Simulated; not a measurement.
# BaAgS2, from a guessed structure to a relaxed one, part 2 of 2

This structure for BaAgS2 is made up. Its elements were placed in a known structure type with a cell scaled to their sizes. What cell does the guess relax to, and how far off was it?

DFT, PBE, plane-wave PAW, files of the set soft_1, scalar-relativistic, no spin, cell and ions relaxed at zero pressure; PAW set soft_1 (the session's first sound run).

So far: Set-up; Relaxing cell and atoms.

## (2) Relaxing cell and atoms (continued)

Relaxation path:

| step | energy less that of the first step (eV) | largest force component (eV/Å) | pressure (GPa) | volume (Å³) |
| --- | --- | --- | --- | --- |
| 1 | 0.0000 | 2.4878 | 5.54 | 213.73 |
| 2 | -0.7063 | 0.5866 | -0.05 | 232.29 |
| 3 | -0.7687 | 0.1724 | 0.24 | 228.44 |
| 4 | -0.7788 | 0.0283 | 0.04 | 228.34 |
| 5 | -0.7792 | 0.0328 | -0.03 | 228.38 |
| 6 | -0.7795 | 0.0018 | 0.01 | 228.16 |
| 7* | -0.7823 | 0.0013 | 0.01 | 228.16 |

Relaxation steps marked * repeat the geometry before them on a plane-wave basis chosen anew for their cell, so energy and pressure can jump there.

The run keeps the 4 symmetry operations that it works with, so distortions that break them were not tested.

| cell as run | before | after | change |
| --- | --- | --- | --- |
| a (Å) | 7.055 | 7.257 | +2.9 % |
| b (Å) | 7.055 | 7.257 | +2.9 % |
| c (Å) | 4.440 | 4.516 | +1.7 % |
| α (°) | 91.11 | 90.47 | -0.7 % |
| β (°) | 91.11 | 90.47 | -0.7 % |
| γ (°) | 104.59 | 106.40 | +1.7 % |
| volume (Å³/atom) | 26.72 | 28.52 | +6.8 % |

The atoms that moved most (Å, as changes of fractional coordinates times the final cell):

| atom | dx | dy | dz | length |
| --- | --- | --- | --- | --- |
| S7 | 0.000 | 0.138 | 0.000 | 0.138 |
| S8 | 0.000 | -0.138 | 0.000 | 0.138 |
| S5 | -0.112 | 0.000 | -0.020 | 0.114 |
| S6 | 0.112 | 0.000 | 0.020 | 0.114 |

Numbers from this step:

```
free energy             : -30696.9288 eV
energy at zero smearing : -30696.9281 eV
smearing term TS        : 0.001248 eV
Fermi energy            : 6.631 eV
gap by band count       : 0.2850 eV
electrons               : 82
symmetry operations     : 4
pressure                : 0.005043 GPa
```

Shortest distances by pair of elements, guess and relaxed (not always the same contact):

| pair | guess (Å) | relaxed (Å) |
| --- | --- | --- |
| Ag–S | 2.226 | 2.388 |
| Ba–S | 3.024 | 3.132 |
| S–S | 3.221 | 3.487 |
| Ag–Ba | 4.131 | 4.258 |
| Ba–Ba | 4.314 | 4.347 |

The relaxation ends with a largest force component of 0.0013 eV/Å and a pressure of 0.01 GPa.

## (3) Electronic structure of the relaxed cell

A second self-consistent run takes a narrower smearing and the mesh shown in its input; the bands follow along the standard path of the relaxed lattice.

This step: DFT, PBE, plane-wave PAW, files of the set soft_1, scalar-relativistic, no spin, bands and density of states at the relaxed cell; PAW set soft_1.

Contents of input.yaml:

```yaml
crystal:
  lattice:
    - [4.3473071933, -5.8112359066, 0.038834148]
    - [4.3473071933, 5.8112359066, 0.038834148]
    - [-0.1021415083, 0.0, 4.5147849552]
  atoms:
    - { symbol: Ba, position: [0.0, 0.5, 0.0] }
    - { symbol: Ba, position: [0.5, 0.0, 0.0] }
    - { symbol: Ag, position: [0.5, 0.5, 0.5] }
    - { symbol: Ag, position: [0.0, 0.0, 0.5] }
    - { symbol: S, position: [0.2425647256, 0.2425647256, 0.2585271022] }
    - { symbol: S, position: [0.7574352744, 0.7574352744, 0.7414728978] }
    - { symbol: S, position: [0.2887450291, 0.7112549709, 0.5] }
    - { symbol: S, position: [0.7112549709, 0.2887450291, 0.5] }
kpoints:
  mp_grid: { grid: [6, 6, 8] }
  band_path:
    path:
      - [[0.0, 0.0, 0.0], [0.38991952, 0.38991952, -0.50198926], [0.39646204, 0.39646204, -0.49852798], [0.383377, 0.383377, 0.49454947], [0.0, 0.0, 0.5], [0.5, -0.5, 0.5], [0.60353796, -0.39646204, 0.49852798]]
      - [[0.616623, -0.383377, -0.49454947], [0.61008048, -0.38991952, -0.49801074], [0.5, -0.5, 0.0], [0.0, 0.0, 0.0], [0.5, 0.0, -0.5]]
      - [[0.5, 0.0, 0.0], [0.0, 0.0, 0.0]]
    npoints: 7
scf:
  occupations: { method: fermi_dirac, width: 0.03 }
  n_extra_bands: 12
hamiltonian:
  xc: pbe
  pseudopotentials: { kind: paw, paw: { folder: soft_1 } }
output:
  forces: true
  stress: true
  write_bands: true
  dos: { projected: true }
  write_density: true
  write_potential: true
  elf: true
  volumetric_format: npy
```

Started as:

```bash
$ dft run input.yaml --threads 4 --pin off --max-ram 10240MiB --backend cpu --events-out ev --progress --plain --runs-dir out
```

Numbers of over 12 decimals in the logs are rounded to 6 here.

The program printed:

```text
[...]
Crystal: 8 atoms, lattice volume = 228.162 Å³
Basis set: ecut = 420 eV, 4477 PW (Γ), exchange–correlation on 100×100×64 points (8 copies of the dense FFT grid, shifted against one another)
Bands: 53, of which v1, the nominal top of the filled ones, is band 41 counted from 1 (40 counted from 0)
Symmetry: 4 space group operations
[...]
k-points: 89 of 288
[...]
SCF iter   1: F=—  HF=-30702.609662 eV  |F-HF|=—  |Δ(HF+E_count)|=         —  Δρ=7.46e-2  dr2=2.53e1  ethr=3.10e-3  ⟨swp⟩=11.2  Hψ=24829  notcnv=0  defer=40
[...]
SCF iter  10: F=-30696.929016 eV  HF=-30696.929016 eV  |F-HF|=9.54e-9  |Δ(HF+E_count)|=   3.87e-7  Δρ=2.68e-6  dr2=2.72e-8  ethr=1.22e-10  ⟨swp⟩=22.5  Hψ=44278  notcnv=0
SCF 1 converged in 10 iterations: F = -30696.929016 eV  dr2 = 2.72e-8
[...]
NSCF: frozen V_eff on 80 k-points
SCF converged after 10 iterations
Free energy (F): -30696.929016 eV
[...]
Internal energy: -30696.928968 eV  (E = F + TS)
E sigma→0 (E₀):  -30696.928992 eV
Entropy (-TS):   -0.000048 eV (-0.006 meV/atom)
Fermi energy:    6.638837 eV
[...]
--- Forces (eV/Å), atoms counted from 1 ---
  atom   1  Ba     0.00000000     0.00000000     0.00000000
  atom   2  Ba     0.00000000     0.00000000    -0.00000000
  atom   3  Ag     0.00000000     0.00000000     0.00000000
  atom   4  Ag    -0.00000000     0.00000000     0.00000000
  atom   5  S      0.00149267     0.00000000    -0.00110243
  atom   6  S     -0.00149267    -0.00000000     0.00110243
  atom   7  S     -0.00000000     0.00228712    -0.00000000
  atom   8  S      0.00000000    -0.00228712     0.00000000
  max |Σ_I F_I| component: 0.00e0 eV/Å
--- Stress (GPa, compression-positive) ---
        0.010829      -0.000000       0.002191
       -0.000000       0.008508      -0.000000
        0.002191      -0.000000      -0.008728
  P = ⅓ Tr σ = 0.0035 GPa (0.035 kbar)
--- Band table (eV; the first three rows and the last of 89) ---
  k-point 0: bands = [... 37 lower, 5.7212, 5.8268, 6.1004, 6.1457, 7.2999, 8.5898, 9.3773, 10.8142, ... 8 higher]
  k-point 1: bands = [... 37 lower, 5.7021, 5.7624, 5.9569, 6.1779, 7.4088, 8.8042, 9.5858, 10.8595, ... 8 higher]
  k-point 2: bands = [... 37 lower, 5.4250, 5.6537, 5.8351, 6.2788, 7.5956, 9.3080, 10.0511, 10.2859, ... 8 higher]
  k-point 88: bands = [... 37 lower, 5.5231, 5.6018, 5.6384, 5.8959, 7.0884, 9.8591, 10.4704, 10.4766, ... 8 higher]
```

Elapsed: 27 s, on 4 threads of Arm Neoverse V2, shared host; peak memory 1.2 GiB; 1.8 min of CPU time.

This step gave:

```
free energy       : -30696.9290 eV
Fermi energy      : 6.639 eV
gap by band count : 0.2842 eV
pressure          : 0.003536 GPa
```

From bands.tsv. The electronic bands at the labelled points (eV, zero at the valence top; v1 is the highest filled band, c1 the lowest empty one):

| point | v4 | v3 | v2 | v1 | c1 | c2 | c3 | c4 |
| --- | --- | --- | --- | --- | --- | --- | --- | --- |
| Γ | -0.79 | -0.68 | -0.41 | -0.36 | 0.79 | 2.08 | 2.87 | 4.30 |
| 0.43 of the way | -1.06 | -0.78 | -0.45 | -0.19 | 0.74 | 2.90 | 3.78 | 3.90 |
| Y | -1.05 | -0.90 | -0.78 | -0.61 | 0.47 | 3.07 | 3.49 | 3.98 |
| 0.43 of the way | -1.05 | -0.91 | -0.78 | -0.61 | 0.47 | 3.09 | 3.48 | 3.99 |
| F | -1.04 | -0.91 | -0.78 | -0.61 | 0.48 | 3.12 | 3.47 | 4.00 |
| 0.43 of the way | -0.79 | -0.76 | -0.58 | -0.23 | 0.65 | 2.77 | 3.29 | 3.90 |
| H | -1.07 | -0.89 | -0.77 | -0.61 | 0.45 | 3.03 | 3.50 | 3.97 |
| 0.43 of the way | -1.13 | -0.70 | -0.67 | -0.40 | 0.58 | 2.43 | 3.84 | 4.11 |
| Z | -0.84 | -0.79 | -0.67 | 0.00 | 1.30 | 2.79 | 3.95 | 4.12 |
| 0.43 of the way | -0.80 | -0.73 | -0.43 | -0.35 | 0.85 | 2.90 | 4.10 | 4.16 |
| I | -0.99 | -0.91 | -0.87 | -0.61 | 0.58 | 3.35 | 3.96 | 3.97 |
| 0.57 of the way | -0.97 | -0.95 | -0.84 | -0.62 | 0.54 | 3.39 | 3.46 | 4.02 |
| F1 | -1.04 | -0.91 | -0.78 | -0.61 | 0.48 | 3.12 | 3.47 | 4.00 |
| jump to H1 | -1.07 | -0.89 | -0.77 | -0.61 | 0.45 | 3.03 | 3.50 | 3.97 |
| 0.43 of the way | -1.06 | -0.89 | -0.77 | -0.61 | 0.46 | 3.04 | 3.50 | 3.97 |
| Y1 | -1.05 | -0.90 | -0.78 | -0.61 | 0.47 | 3.07 | 3.49 | 3.98 |
| 0.43 of the way | -1.14 | -1.03 | -0.83 | -0.46 | 0.44 | 3.48 | 3.56 | 4.05 |
| X | -0.98 | -0.59 | -0.55 | -0.10 | 0.58 | 2.44 | 3.07 | 3.90 |
| 0.57 of the way | -0.75 | -0.50 | -0.43 | -0.39 | 0.47 | 2.19 | 2.97 | 3.59 |
| Γ | -0.79 | -0.68 | -0.41 | -0.36 | 0.79 | 2.08 | 2.87 | 4.30 |
| 0.43 of the way | -0.96 | -0.69 | -0.56 | -0.27 | 0.70 | 2.76 | 3.65 | 3.82 |
| N | -1.19 | -0.79 | -0.63 | -0.35 | 0.28 | 2.81 | 3.12 | 4.35 |
| jump to M | -1.03 | -0.63 | -0.44 | -0.32 | 0.60 | 3.19 | 3.23 | 3.63 |
| 0.57 of the way | -0.86 | -0.73 | -0.40 | -0.36 | 0.77 | 2.25 | 3.08 | 4.01 |
| Γ | -0.79 | -0.68 | -0.41 | -0.36 | 0.79 | 2.08 | 2.87 | 4.30 |

Counts of states for the cell as run, both spins, by energy window (eV from the valence-band top):

```csv
from,to,total
-8,-7,0.00
-7,-6,0.00
-6,-5,2.00
-5,-4,8.90
-4,-3,9.11
-3,-2,5.77
-2,-1,9.23
-1,0,7.00
0,1,1.89
1,2,0.11
2,3,1.27
3,4,3.92
4,5,6.37
```

Below -8 eV lie 40.0 more states.

Electrostatic potential energy in the ab plane of the conventional cell at fractional z = 0.500, with atoms of Ag and S within 0.2 Å of it. With pseudopotentials it is smooth inside the atoms' cores, unlike the true potential.

Values in eV, 13 rows by 16 columns, each cell a mean:
```
-13  -8   8   9   9   9  -2 -16 -15  -8   8   9   9   9  -1 -14
  8  10  11  11  11  11   8  -1  -4   6  11  11  11  11  10   8
  0   8  11  10  10  10  -2 -29 -29 -13   9  11  10  11   9   2
-29 -12   9  10  10  10   6 -10 -13   2  10  10  10  10  -2 -29
-14   1  10  11  11  11  11  10  10  11  11  11  11  11   6 -11
-11  -1   9  10  10  10   4  -8 -10   0   9  10  10  10   4 -10
-10 -16   6   8   7   8  -8 -15  -9 -15   6   8   7   8  -8 -16
 -7   3  10  11  11  10   7  -3  -5   4  10  11  11  10   6  -5
-20  -3  10  11  11  11  11  10   9  10  11  11  11  11   4 -18
-27  -9   9  10  10  10   4 -17 -19  -2  10  10  10  10   0 -26
  6   9  11  11  11  10  -1 -26 -27 -10   9  11  11  11  10   7
  4   8  11  11  11  11   8   1  -2   6  11  11  11  11   9   5
-12 -11   7   8   8   8  -5 -17 -14 -12   7   8   8   8  -5 -15
```
Columns run along a (8.7 Å; values clipped at the 3rd and 97th percentile), rows up along b (11.6 Å), edges of the conventional cell, whose origin can differ from the input's. Atoms in or near the plane, at fractional coordinates: Ag at (0.00, 0.50), Ag at (0.50, 0.00), Ag at (0.00, 0.00), Ag at (0.50, 0.50), S at (0.00, 0.71), S at (0.50, 0.21), S at (0.00, 0.29), S at (0.50, 0.79).

ELF in the ab plane of the conventional cell at fractional z = 0.500, with atoms of Ag and S within 0.2 Å of it. It is the smooth field of the valence electrons, not physical close to the nuclei.

Ten even steps from '_' (0.03) to '@' (0.88), each cell a mean:
```
**++--::++####**--::==**##++--::==######--::==**
==--::::==**++--....::------....::++**++--..::--
..........::::....::==++++==--..__..::::........
......________..--##%%####%%##++::__________....
******--..____::##@@%%::..**@@%%==______::++****
**%%@@%%==____::##@@@@==::##@@@@++____..**@@@@##
__**@@@@++..__..++%%@@%%##%%%%##--____--%%@@@@::
--##@@%%==______..--==++++==--::______::**@@%%==
%%##**--..____________....______________::++##%%
----::....::----::....::::......::==--......::--
====::..--**##**--..--==++==::::++##**++::..--==
%%++--::++##%%##--::==##%%++--::**%%##**--::==##
##++--::==######--::==****++--::++####**--::==**
----....::++**++--..::--==--::::==**++--....::--
++==--..__..::::..................::::....::==++
##%%##++::__________..........________..--##%%##
..**@@%%==______::++**********--..____::##@@%%::
::##@@@@++____..**@@@@##**%%@@%%==____::##@@@@==
##%%%%##--____--%%@@@@::__**@@@@++..__..++%%@@%%
++==--::______::**@@%%==--##@@%%==______..--==++
..______________::++##%%%%##**--..____________..
::......::==--......::------::....::----::....::
++==::::++##**++::..--======::..--**##**--..--==
%%++--::**%%##**--::==##%%++--::++##%%##--::==##
```
Columns run along a (8.7 Å), rows up along b (11.6 Å), edges of the conventional cell, whose origin can differ from the input's. Atoms in or near the plane, at fractional coordinates: Ag at (0.00, 0.50), Ag at (0.50, 0.00), Ag at (0.00, 0.00), Ag at (0.50, 0.50), S at (0.00, 0.71), S at (0.50, 0.21), S at (0.00, 0.29), S at (0.50, 0.79).

Valence density in the ab plane of the conventional cell at fractional z = 0.500, with atoms of Ag and S within 0.2 Å of it. It is the smooth field of the valence electrons, not physical close to the nuclei.

Ten steps, logarithmic in the rise over the least value, from '_' (0 e/Å³) to '@' (18 e/Å³), each cell a mean:
```
@@##==::..........--**%%@@##==::....::....--**%%
++==::..............--++++==::..__..........--++
....______________..::::::::..________________..
__________________..--------::..________________
::....__________..::==--::==--::____________..::
----::..________..::==----==--..________..::----
::==--::__________..::------::..________..::==--
--==--..____________........____________..::----
----::..__________________________________..::--
--::..______________..::::....____________..::::
##++--............::==**##++--............::==**
@@%%++::..::::::::--##@@@@%%++::..::::....--##@@
@@##==::....::....--**%%@@##==::..........--**%%
++==::..__..........--++++==::..............--++
::::..________________......______________..::::
----::..__________________________________..----
::==--::____________..::::....__________..::==--
--==--..________..::--------::..________..::==--
----::..________..::==--::==--::__________..::--
....____________..::------==--..____________....
__________________..::------::..________________
::....____________..::::--::..______________..::
##++--............::==**##++--............::==**
@@%%++::..::::....--##@@@@%%++::..::::::::--##@@
```
Columns run along a (8.7 Å), rows up along b (11.6 Å), edges of the conventional cell, whose origin can differ from the input's. Atoms in or near the plane, at fractional coordinates: Ag at (0.00, 0.50), Ag at (0.50, 0.00), Ag at (0.00, 0.00), Ag at (0.50, 0.50), S at (0.00, 0.71), S at (0.50, 0.21), S at (0.00, 0.29), S at (0.50, 0.79).

## (4) What came out

```yaml
space_group_relaxed: C2/m
conventional_cell: a = 8.695, b = 11.622, c = 4.516 Å; α = 90.0°, β = 90.8°, γ = 90.0°
volume_per_atom: 28.52 Å³ (guess 26.72)
```

What this shows: BaAgS2 relaxes to C2/m with a = 8.695, b = 11.622 and c = 4.516 Å. The guessed volume was 6 % too small. The space group C2/m was held in the relaxation, so the end point is a stationary structure within it and may be a saddle against distortions or other arrangements. It has an indirect Kohn–Sham gap of 0.28 eV, which semilocal functionals understate. On the 6×6×8 mesh with the narrower smearing (relaxed on 4×4×6) the largest force component is 0.002 eV/Å and the largest stress component is 0.011 GPa, within the relaxation's thresholds of 0.015 eV/Å and 0.05 GPa. The cutoff wasn't tested. Spin-orbit coupling is left out, which can matter for elements this heavy. No dispersion term is used, so weakly bound directions may come out too long. The runs have no spin, and magnetism wasn't tested. Nothing here tests whether the compound is stable against decomposition.

[Logs are printed without paths, hosts, clocks, repeated set-up lines and the standing remarks that a program may print on its own settings, such as how far it seeks lower states.]

[Hosts, paths, dates, database ids (printed as entryN), source tags and the programs' standing remarks are cut or masked in the printed files.]
